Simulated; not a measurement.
**1T-HfSTe monolayer in a perpendicular field**

What dipole does a perpendicular field induce in the 1T-HfSTe monolayer? A positive field points along +c.

Calculated with an electronic-structure code; plane-wave DFT, PBE-D3(BJ), built-in PAW.

### Step 1. The structure

The cell holds 3 atoms: 1 Te, 1 Hf and 1 S. Its edges and angles: a = 3.805 Å, b = 3.805 Å, c = 37.979 Å, α = 90.0°, β = 90.0°, γ = 120.0°. Vacuum lies along c.

### Step 2. Relaxation

The starting cell is a guess, so the in-plane lattice and the atoms are relaxed first, with the slab cut off from its images along the normal.

File input.yaml:

```yaml
crystal:
  lattice:
    - [3.805, 0.0, 0.0]
    - [-1.9025, 3.2952266614, 0.0]
    - [0.0, 0.0, 37.9792423725]
  atoms:
    - { symbol: Te, position: [0.6666666667, 0.3333333333, 0.4541954742] }
    - { symbol: Hf, position: [0.0, 0.0, 0.5070176108] }
    - { symbol: S, position: [0.3333333333, 0.6666666667, 0.5458045258] }
  periodic: [true, true, false]
kpoints:
  mp_grid: { grid: [12, 12, 1] }
hamiltonian:
  xc: pbe
  dispersion: d3bj
scf:
  occupations: { method: fermi_dirac, width: 0.05 }
  convergence: { dr2_threshold: 1.0e-09 }
relax:
  f_tol: 0.004
  max_steps: 90
  cell: {}
output:
  write_potential: true
  write_density: true
  volumetric_format: npy
```

On the command line:

```console
$ dft run input.yaml --threads 2 --pin off --max-ram 3072MiB --backend cpu --events-out ev --progress --plain --runs-dir out
```

Numbers of over 12 decimals in the logs are rounded to 6 here.

Output:

```text
Warning: relax.cell: scf.convergence.dr2_threshold = 1e-9 eV is looser than the 1.65116429802e-10 eV advised for a relaxation that steers and ends on the stress (1e-10 eV for each atom of the cell: 3, times the square of relax.cell.stress_2d_tol = 0.05 N/m over 13.5 Å (the atoms' height at the walk's start and 5 Å past either face), 3.709e-2 GPa, over a crystal's default 0.05). What an SCF threshold leaves in a stress goes as its square root, and in the free energy as the threshold itself, and one threshold admits the most on a small cell: [figures from the program's tests cut] Set scf.convergence.dr2_threshold to 1.65116429802e-10 eV or tighter. [rest of the remark cut]
Engine: dft, x86_64-unknown-linux-gnu
Pseudopotentials: kind: paw
Pseudopotential: Te, paw, valence charge 16, recommended cutoff 420 eV (normal), Te.paw
Pseudopotential: Hf, paw, valence charge 26, recommended cutoff 420 eV (normal), Hf.paw
Pseudopotential: S, paw, valence charge 6, recommended cutoff 420 eV (normal), S.paw
Functional definition: PBE
  parameter kappa = 0.804
  parameter beta = 0.066725
  exchange = pbe_x(kappa = kappa, mu = beta*pi^2/3)
  correlation = pbe_c(beta = beta)
Crystal: 3 atoms, lattice volume = 476.197 Å³
Basis set: ecut = 420 eV, 9319 PW (Γ), exchange–correlation on 54×54×512 points (8 copies of the dense FFT grid, shifted against one another)
Bands: 29, of which v1, the nominal top of the filled ones, is band 24 counted from 1 (23 counted from 0)
Symmetry: 6 space group operations
Space group: P3m1 (ITA 156), of the structure as read, at distance tolerance 7.8e-5 Å
k-points: 19 of 144 (time reversal used)
Non-local potential: Te, projectors of the file, l = 0: 2, l = 1: 2, l = 2: 2, l = 3: 2
Non-local potential: Hf, projectors of the file, l = 0: 3, l = 1: 2, l = 2: 2, l = 3: 3
Non-local potential: S, projectors of the file, l = 0: 2, l = 1: 2, l = 2: 2
PAW form: soft (Blöchl's): semilocal exchange-correlation on the pseudo side does not see the compensation charge
PAW one-centre angular grid: Te, 590 points (default); XC on 64 Gauss nodes
PAW one-centre angular grid: Hf, 590 points (default); XC on 64 Gauss nodes
PAW one-centre angular grid: S, 110 points (default); XC on 64 Gauss nodes
Initial density: superposition of atomic densities (neutral atoms: chi_scale 0, normalization atom), corrected by the library's trained network
Initial wavefunctions: pseudopotential atomic-orbital guess
Functional: x = pbe(κ = 0.804, μ = 0.219515), c = pbe(β = 0.066725)
SCF iter   1: F=—  HF=-23607.543650 eV  |F-HF|=—  |Δ(HF+E_count)|=         —  Δρ=1.98e-3  dr2=3.11e-1  ethr=1.77e-3  ⟨swp⟩=13.9  Hψ=3756  notcnv=0
preconditioner: auto → LDOS  [metal: Δε(μ)=0.125 eV  Ē_g=11.368 eV  σ=0.050 eV  W_gap=0.50  n_scr=22 (ndim 8)  ℏωp=9.3 eV  f_vac=0.807  D(μ)=0.71/eV (n_scr^D=6)  β→1.0]
SCF iter   2: F=—  HF=-23607.611381 eV  |F-HF|=—  |Δ(HF+E_count)|=   6.77e-2  Δρ=3.90e-3  dr2=1.07e0  ethr=6.49e-4  ⟨swp⟩=5.3  Hψ=1341  notcnv=0  defer=1  recentre
SCF iter   3: F=—  HF=-23607.520684 eV  |F-HF|=—  |Δ(HF+E_count)|=   9.07e-2  Δρ=5.46e-4  dr2=1.98e-2  ethr=6.49e-4  ⟨swp⟩=4.5  Hψ=945  notcnv=0  defer=1
SCF iter   4: F=—  HF=-23607.518868 eV  |F-HF|=—  |Δ(HF+E_count)|=   1.82e-3  Δρ=1.89e-4  dr2=2.99e-4  ethr=4.12e-5  ⟨swp⟩=2.2  Hψ=957  notcnv=0  defer=1
SCF iter   5: F=—  HF=-23607.518902 eV  |F-HF|=—  |Δ(HF+E_count)|=   3.43e-5  Δρ=6.15e-5  dr2=4.00e-5  ethr=6.22e-7  ⟨swp⟩=3.3  Hψ=1147  notcnv=0  defer=1
SCF iter   6: F=—  HF=-23607.518884 eV  |F-HF|=—  |Δ(HF+E_count)|=   1.74e-5  Δρ=2.08e-5  dr2=2.13e-6  ethr=8.33e-8  ⟨swp⟩=2.8  Hψ=1013  notcnv=0  defer=1
SCF iter   7: F=—  HF=-23607.518971 eV  |F-HF|=—  |Δ(HF+E_count)|=   8.65e-5  Δρ=5.96e-6  dr2=2.15e-7  ethr=4.43e-9  ⟨swp⟩=3.2  Hψ=1195  notcnv=0  defer=1
SCF iter   8: F=—  HF=-23607.518971 eV  |F-HF|=—  |Δ(HF+E_count)|=   1.08e-7  Δρ=1.69e-6  dr2=1.25e-8  ethr=4.49e-10  ⟨swp⟩=2.9  Hψ=1110  notcnv=0  defer=1
SCF iter   9: F=—  HF=-23607.518971 eV  |F-HF|=—  |Δ(HF+E_count)|=   3.68e-8  Δρ=7.56e-7  dr2=4.91e-9  ethr=2.60e-11  ⟨swp⟩=3.1  Hψ=1254  notcnv=0  defer=1
SCF iter  10: F=-23607.518971 eV  HF=-23607.518971 eV  |F-HF|=3.88e-9  |Δ(HF+E_count)|=  9.09e-10  Δρ=2.37e-7  dr2=3.32e-10  ethr=2.08e-12  ⟨swp⟩=9.4  Hψ=4593  notcnv=0
SCF 1 converged in 10 iterations: F = -23607.518971 eV  dr2 = 3.32e-10
  greatest PAW one-centre occupation: 0.998 electrons in one spin orbital (limit 2), on the Hf atom at site 1 (counted from 0), in its partial waves of l = 0
relax step   1: F+E_penalty+E_count = -23607.51897114 eV  Δ(F+E_penalty+E_count) = +0.000e0 eV  max|allowed force component| = 1.571e0 eV/Å  Δτ_max = 0.0000 Å  P = -3.672 N/m  Ω = 476.197 Å³  fix = [c, alpha, beta]  reactions: c +0.000 N/m  (10 SCF iters, accepted)
Crystal: 3 atoms, lattice volume = 471.673 Å³
Basis set: ecut = 420 eV, 9247 PW (Γ), exchange–correlation on 54×54×512 points (8 copies of the dense FFT grid, shifted against one another)
Initial density: handed on by an earlier stage of this run
Initial wavefunctions: those handed on with the density
iter 1 solved again at ethr=5.61e-4 eV; its pass at ethr=3.10e-3 eV (dr2=2.69e-1 eV) is discarded
SCF iter   1: F=—  HF=-23607.785698 eV  |F-HF|=—  |Δ(HF+E_count)|=         —  Δρ=4.26e-3  dr2=3.06e-1  ethr=5.61e-4  ⟨swp⟩=2.0  Hψ=4039  notcnv=0
eigensolver tolerance schedule calibrated: the retry pair's looser diagonalisation under-reported the residual by θ = 0.12 (0.16/decade); ethr = c·dr2/N_el runs at the constant in force after the calibration composes with the one it found (an armed cap, an earlier calibration), c = 3.7e-2
preconditioner: auto → LDOS  [insulator: Δε(μ)=0.342 eV  Ē_g=11.626 eV  σ=0.050 eV  W_gap=0.80  n_scr=22 (ndim 8)  ℏωp=9.4 eV  f_vac=0.816  D(μ)=0.49/eV (n_scr^D=4)  ε∞_Penn≈1.6  β→1.0]
SCF iter   2: F=—  HF=-23607.833243 eV  |F-HF|=—  |Δ(HF+E_count)|=   4.75e-2  Δρ=4.96e-3  dr2=6.54e-1  ethr=2.38e-4  ⟨swp⟩=6.2  Hψ=1633  notcnv=0
SCF iter   3: F=—  HF=-23607.728654 eV  |F-HF|=—  |Δ(HF+E_count)|=   1.05e-1  Δρ=1.26e-3  dr2=4.56e-2  ethr=2.38e-4  ⟨swp⟩=5.3  Hψ=1404  notcnv=0  defer=1
SCF iter   4: F=—  HF=-23607.723063 eV  |F-HF|=—  |Δ(HF+E_count)|=   5.59e-3  Δρ=4.26e-4  dr2=7.89e-4  ethr=3.54e-5  ⟨swp⟩=3.5  Hψ=1193  notcnv=0  defer=1
SCF iter   5: F=—  HF=-23607.723444 eV  |F-HF|=—  |Δ(HF+E_count)|=   3.81e-4  Δρ=1.16e-4  dr2=8.57e-5  ethr=6.13e-7  ⟨swp⟩=3.1  Hψ=1283  notcnv=0  defer=1
SCF iter   6: F=—  HF=-23607.723434 eV  |F-HF|=—  |Δ(HF+E_count)|=   9.89e-6  Δρ=4.07e-5  dr2=5.87e-6  ethr=6.65e-8  ⟨swp⟩=3.1  Hψ=1211  notcnv=0  defer=1
[...]
iter 1 solved again at ethr=3.06e-5 eV; its pass at ethr=3.10e-3 eV (dr2=1.47e-2 eV) is discarded
SCF iter   1: F=—  HF=-23607.742553 eV  |F-HF|=—  |Δ(HF+E_count)|=         —  Δρ=9.74e-4  dr2=1.47e-2  ethr=3.06e-5  ⟨swp⟩=3.1  Hψ=3482  notcnv=0
preconditioner: auto → LDOS  [insulator: Δε(μ)=0.188 eV  Ē_g=11.565 eV  σ=0.050 eV  W_gap=0.65  n_scr=22 (ndim 8)  ℏωp=9.4 eV  f_vac=0.812  D(μ)=0.58/eV (n_scr^D=4)  ε∞_Penn≈1.7  β→1.0]
SCF iter   2: F=—  HF=-23607.742089 eV  |F-HF|=—  |Δ(HF+E_count)|=   4.65e-4  Δρ=8.33e-4  dr2=1.34e-2  ethr=3.06e-5  ⟨swp⟩=3.2  Hψ=1087  notcnv=0
SCF iter   3: F=—  HF=-23607.739919 eV  |F-HF|=—  |Δ(HF+E_count)|=   2.17e-3  Δρ=2.25e-4  dr2=2.00e-3  ethr=2.80e-5  ⟨swp⟩=2.4  Hψ=851  notcnv=0
SCF iter   4: F=—  HF=-23607.739718 eV  |F-HF|=—  |Δ(HF+E_count)|=   2.01e-4  Δρ=8.27e-5  dr2=1.09e-4  ethr=4.16e-6  ⟨swp⟩=2.8  Hψ=783  notcnv=0
SCF iter   5: F=—  HF=-23607.739740 eV  |F-HF|=—  |Δ(HF+E_count)|=   2.24e-5  Δρ=3.55e-5  dr2=1.28e-5  ethr=2.27e-7  ⟨swp⟩=3.3  Hψ=1176  notcnv=0
SCF iter   6: F=—  HF=-23607.739700 eV  |F-HF|=—  |Δ(HF+E_count)|=   4.07e-5  Δρ=1.22e-5  dr2=4.59e-7  ethr=2.66e-8  ⟨swp⟩=2.8  Hψ=1064  notcnv=0
SCF iter   7: F=—  HF=-23607.739787 eV  |F-HF|=—  |Δ(HF+E_count)|=   8.75e-5  Δρ=3.83e-6  dr2=5.52e-8  ethr=9.56e-10  ⟨swp⟩=3.1  Hψ=1302  notcnv=0
SCF iter   8: F=—  HF=-23607.739787 eV  |F-HF|=—  |Δ(HF+E_count)|=   1.71e-7  Δρ=1.37e-6  dr2=6.41e-9  ethr=1.15e-10  ⟨swp⟩=2.9  Hψ=1223  notcnv=0
SCF iter   9: F=—  HF=-23607.739787 eV  |F-HF|=—  |Δ(HF+E_count)|=   3.04e-8  Δρ=5.15e-7  dr2=1.32e-9  ethr=2.08e-12  ⟨swp⟩=12.1  Hψ=4511  notcnv=0
SCF iter  10: F=-23607.739787 eV  HF=-23607.739787 eV  |F-HF|=2.40e-9  |Δ(HF+E_count)|=   9.21e-9  Δρ=1.50e-7  dr2=1.03e-10  ethr=2.08e-12  ⟨swp⟩=10.4  Hψ=3897  notcnv=0
SCF 3 converged in 10 iterations: F = -23607.739787 eV  dr2 = 1.03e-10
relax step   3: F+E_penalty+E_count = -23607.73978730 eV  Δ(F+E_penalty+E_count) = -1.625e-2 eV  max|allowed force component| = 5.258e-2 eV/Å  Δτ_max = 0.0489 Å  P = -0.345 N/m  Ω = 469.062 Å³  energy of the carried Pulay correction = +1.835e-4 eV  fix = [c, alpha, beta]  reactions: c -0.000 N/m  (10 SCF iters, accepted)
[...]
relax step   4: F+E_penalty+E_count = -23607.74067918 eV  Δ(F+E_penalty+E_count) = -8.919e-4 eV  max|allowed force component| = 1.911e-2 eV/Å  Δτ_max = 0.0028 Å  P = -0.128 N/m  Ω = 466.844 Å³  energy of the carried Pulay correction = +2.411e-4 eV  fix = [c, alpha, beta]  reactions: c -0.000 N/m  (7 SCF iters, accepted)
[...]
relax step   5: F+E_penalty+E_count = -23607.74085809 eV  Δ(F+E_penalty+E_count) = -1.789e-4 eV  max|allowed force component| = 4.906e-4 eV/Å  Δτ_max = 0.0022 Å  P = +0.000 N/m  Ω = 465.457 Å³  energy of the carried Pulay correction = +2.773e-4 eV  fix = [c, alpha, beta]  reactions: c +0.000 N/m  (7 SCF iters, accepted)
Initial wavefunctions: pseudopotential atomic-orbital guess (no wavefunctions were taken with the density)
iter 1 solved again at ethr=9.72e-7 eV; its pass at ethr=3.10e-3 eV (dr2=4.67e-4 eV) is discarded
SCF iter   1: F=—  HF=-23607.740503 eV  |F-HF|=—  |Δ(HF+E_count)|=         —  Δρ=9.23e-6  dr2=7.61e-8  ethr=9.72e-7  ⟨swp⟩=4.8  Hψ=5895  notcnv=0
eigensolver tolerance schedule: the retry pair's looser diagonalisation over-reported the residual by 6126.16 of it (diagonalisation noise at an unbounded share of the residual, at the tolerance the schedule requests for it); recorded, not acted on — ethr = c·dr2/N_el stays at c = 1.0e-1
preconditioner: auto → LDOS  [insulator: Δε(μ)=0.156 eV  Ē_g=11.580 eV  σ=0.050 eV  W_gap=0.59  n_scr=22 (ndim 8)  ℏωp=9.4 eV  f_vac=0.812  D(μ)=0.66/eV (n_scr^D=6)  ε∞_Penn≈1.7  β→1.0]
SCF iter   2: F=—  HF=-23607.740561 eV  |F-HF|=—  |Δ(HF+E_count)|=   5.84e-5  Δρ=6.91e-6  dr2=2.05e-7  ethr=1.59e-10  ⟨swp⟩=5.4  Hψ=2094  notcnv=0
SCF iter   3: F=—  HF=-23607.740561 eV  |F-HF|=—  |Δ(HF+E_count)|=   4.28e-7  Δρ=2.99e-6  dr2=4.40e-8  ethr=1.59e-10  ⟨swp⟩=3.3  Hψ=1333  notcnv=0
SCF iter   4: F=—  HF=-23607.740561 eV  |F-HF|=—  |Δ(HF+E_count)|=   6.73e-9  Δρ=5.19e-7  dr2=3.62e-9  ethr=9.16e-11  ⟨swp⟩=2.8  Hψ=1207  notcnv=0
SCF iter   5: F=—  HF=-23607.740561 eV  |F-HF|=—  |Δ(HF+E_count)|=  1.06e-10  Δρ=2.25e-7  dr2=1.70e-9  ethr=7.53e-12  ⟨swp⟩=3.4  Hψ=1014  notcnv=0
SCF iter   6: F=-23607.740561 eV  HF=-23607.740561 eV  |F-HF|=8.95e-10  |Δ(HF+E_count)|=  5.02e-10  Δρ=1.02e-7  dr2=7.19e-11  ethr=2.08e-12  ⟨swp⟩=15.1  Hψ=4387  notcnv=0
SCF 6 converged in 6 iterations: F = -23607.740561 eV  dr2 = 7.19e-11
relax step   6: F+E_penalty+E_count = -23607.74056088 eV  Δ(F+E_penalty+E_count) = +2.972e-4 eV  max|allowed force component| = 6.042e-4 eV/Å  Δτ_max = 0.0000 Å  P = +0.001 N/m  Ω = 465.457 Å³  fix = [c, alpha, beta]  reactions: c +0.000 N/m  stress off target by 1.03e-3 N/m on what of the cell is left free  SCF on the basis re-selected at this cell (its energy is not comparable with the rows above)  (6 SCF iters)
basis re-selected at this cell: Δ(F+E_penalty+E_count) = +2.972e-4 eV, ΔP = +0.001 N/m vs the last step (what re-selecting the basis moved, of the pressure what is left beyond the Pulay correction that the steps carried, after the strain that the cell walked since its last selection, with what the two solves' SCF thresholds leave and, on support functions, any second-order correction that the steps lacked; it is no m [...]
SCF converged after 6 iterations
Free energy (F): -23607.740561 eV
Harris-Foulkes:  -23607.740561 eV  (|F-HF|=8.95e-10)
Internal energy: -23607.735104 eV  (E = F + TS)
E sigma→0 (E₀):  -23607.737832 eV
Entropy (-TS):   -0.005457 eV (-1.819 meV/atom)
Fermi energy:    -4.684834 eV
--- Per-component energies (eV) ---
  E_band       = -1174.657658
  E_kinetic    = 708.644890
  E_local      = -145300.986660  (includes V_loc(G=0)·N_el)
  E_nonlocal   = -1525.791166
  E_hartree    = 72180.279319
  E_xc         = -521.052893
  E_vxc        = -457.231547  (∫ρ·V_xc dr)
  E_paw        = -12189.474920  (= ΣΔE_a)
  E_vpaw       = 1040.148212  (= ΣTr[D̂ρ^β])
  E_aug_tail   = -0.000171  (compensation charges beyond the density's cutoff)
  E_ewald      = 63041.447638
  E_disp       = -0.801142  (pairwise vdW)
  E_smearing   = -0.005457  (= −TS)
  E_closure    = -0.000000  (closes the sum)
  Σ components = -23607.740561   (vs F -23607.740561, Δ=0.00e0)
--- Forces (eV/Å), atoms counted from 1 ---
  atom   1  Te    -0.00000000     0.00000000    -0.00060393
  atom   2  Hf     0.00000000    -0.00000000     0.00026627
  atom   3  S      0.00000000    -0.00000000     0.00033849
  max |Σ_I F_I| component: 8.35e-7 eV/Å
--- 2D stress c σ (N/m, compression-positive) ---
        0.001029       0.000000       0.000000
        0.000000       0.001029      -0.000000
        0.000000      -0.000000       0.000000
  P = ½ c Tr σ = 0.0010 N/m
--- Band table (eV; the first three rows and the last of 19) ---
  k-point 0: bands = [... 20 lower, -8.3839, -6.8428, -4.4385, -4.4385, -3.8678, -3.8678, -3.2359, -1.3315, ... 1 higher]
  k-point 1: bands = [... 20 lower, -8.3612, -6.6958, -5.2014, -4.8037, -3.7879, -3.4766, -2.9920, -1.1613, ... 1 higher]
  k-point 2: bands = [... 20 lower, -8.3094, -6.6553, -6.1975, -5.2577, -3.9776, -2.9718, -2.7467, -1.2945, ... 1 higher]
  k-point 18: bands = [... 20 lower, -8.8263, -7.7032, -7.6346, -7.1911, -3.1231, -2.9060, -2.6114, -0.7059, ... 1 higher]
  the weakly bound empty levels are not read free of the cell's end (no_gap_told)
--- Relaxed structure (5 steps of the walk, 5 accepted, 1 SCFs on fresh bases) ---
  F+E_penalty+E_count = -23607.74056088 eV   max|allowed force component| = 6.042e-4 eV/Å   (the final SCF, on the basis selected at the relaxed cell)
  cell:  # Å, volume = 465.4575 Å³
    - [3.761851, -3.1936966812346384e-18, 0]
    - [-1.880925, 3.257858, 0]
    - [0, 0, 37.9792423725]
  atoms:
    - { symbol: Te, position: [0.666667, 0.333333, 0.457284] }
    - { symbol: Hf, position: [0, 0, 0.507642] }
    - { symbol: S, position: [0.333333, 0.666667, 0.542091] }
```

Elapsed: 3.5 min, on 2 threads of Intel Xeon at 2.50GHz (Skylake/Cascade Lake), shared host; peak memory 0.8 GiB; 5.6 min of CPU time.

The steps of the relaxation:

```
step  energy less that of the first step (eV)  largest force component (eV/Å)  volume (Å³)
   1                                   0.0000                          1.5710       476.20
   2                                  -0.2046                          0.4547       471.67
   3                                  -0.2208                          0.0526       469.06
   4                                  -0.2217                          0.0191       466.84
   5                                  -0.2219                          0.0005       465.46
  6*                                  -0.2216                          0.0006       465.46
```

Relaxation steps marked * repeat the geometry before them on a plane-wave basis chosen anew for their cell, so energy and pressure can jump there.

Forces are held to the 6 operations that the run works with; a distortion that breaks them can't arise in this run.

```
cell as run  before  after  change
      a (Å)   3.805  3.762  -1.1 %
      b (Å)   3.805  3.762  -1.1 %
```

The atoms that moved most (Å, along periodic axes as changes of fractional coordinates times the final cell, across vacuum about the mean position):

```csv
atom,dx,dy,dz,length
S3,0.000,0.000,-0.141,0.141
Te1,0.000,0.000,0.117,0.117
Hf2,0.000,0.000,0.024,0.024
```

Final coordinates:

```xyz
3
Lattice="3.7619 0.0000 0.0000 -1.8809 3.2579 0.0000 0.0000 0.0000 37.9792" Properties=species:S:1:pos:R:3
Te    1.8809    1.0860   17.3673
Hf    0.0000    0.0000   19.2799
S     0.0000    2.1719   20.5882
```

This step gave:

* energy at zero smearing: -23607.7378 eV

The lattice constant a goes from 3.805 to 3.762 Å.

(Part 1 of 2 ends here.)

[Logs are printed without paths, hosts, clocks, repeated set-up lines and the standing remarks that a program may print on its own settings, such as how far it seeks lower states.]

[Hosts, paths, dates, database ids (printed as entryN), source tags and the programs' standing remarks are cut or masked in the printed files.]

[Maps of the electrostatic potential energy from the program leave out the sawtooth potential of an applied field or a dipole correction, so their vacuum need not be flat; planar profiles and work functions include it.]
